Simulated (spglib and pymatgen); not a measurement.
## Na3PS4: one structure

Space group P-42₁c (No. 114); a = b = 6.924 Å, c = 7.077 Å, α = β = γ = 90.00°

| atom | site | symmetry | x | y | z |
|---|---|---|---|---|---|
| Na | 4d | 2.. | 0.5000 | 0.0000 | 0.0803 |
| Na | 2a | -4.. | 0.0000 | 0.0000 | 0.0000 |
| P | 2b | -4.. | 0.0000 | 0.0000 | 0.5000 |
| S | 8e | 1 | 0.3098 | 0.3485 | 0.1659 |

### Question
List the strongest reflections for Co Kα radiation (λ = 1.79026 Å).

### Answer
Simulated powder pattern, Co Kα, λ = 1.79026 Å (kinematic, ideal powder, no thermal factors, no anomalous dispersion; the 30 strongest lines at most, above 1 %, up to 2θ = 90°):

| 2θ (°) | d (Å) | I/Imax (%) | hkl |
|---|---|---|---|
| 20.84 | 4.949 | 55 | (101) |
| 21.07 | 4.896 | 22 | (110) |
| 29.97 | 3.462 | 6.5 | (200) |
| 33.01 | 3.151 | 8.0 | (102) |
| 33.46 | 3.110 | 5.1 | (201) |
| 36.37 | 2.868 | 59 | (112) |
| 36.79 | 2.837 | 100 | (211) |
| 42.41 | 2.475 | 64 | (202) |
| 42.90 | 2.448 | 42 | (220) |
| 45.18 | 2.330 | 28 | (212) |
| 47.26 | 2.233 | 11 | (103) |
| 48.15 | 2.194 | 9.9 | (301) |
| 48.26 | 2.189 | 8.5 | (310) |
| 52.80 | 2.013 | 23 | (222) |
| 56.98 | 1.876 | 6.3 | (213) |
| 57.47 | 1.862 | 12 | (312) |
| 57.76 | 1.853 | 5.8 | (321) |
| 65.09 | 1.664 | 14 | (114) |
| 65.72 | 1.650 | 19 | (303) |
| 66.44 | 1.634 | 14 | (411) |
| 66.53 | 1.632 | 8.2 | (330) |
| 70.30 | 1.555 | 11 | (402) |
| 70.65 | 1.548 | 19 | (420) |
| 73.89 | 1.489 | 5.7 | (323) |
| 78.26 | 1.418 | 15 | (422) |
| 81.15 | 1.376 | 15 | (314) |
| 86.93 | 1.301 | 5.3 | (324) |
| 87.92 | 1.290 | 13 | (432)+(502) |
| 88.11 | 1.287 | 7.8 | (215) |
| 89.84 | 1.268 | 5.1 | (512) |

Coordinates from mp-28782 of the Materials Project (computed, not measured). Analysis: spglib and pymatgen, 0.01 Å.
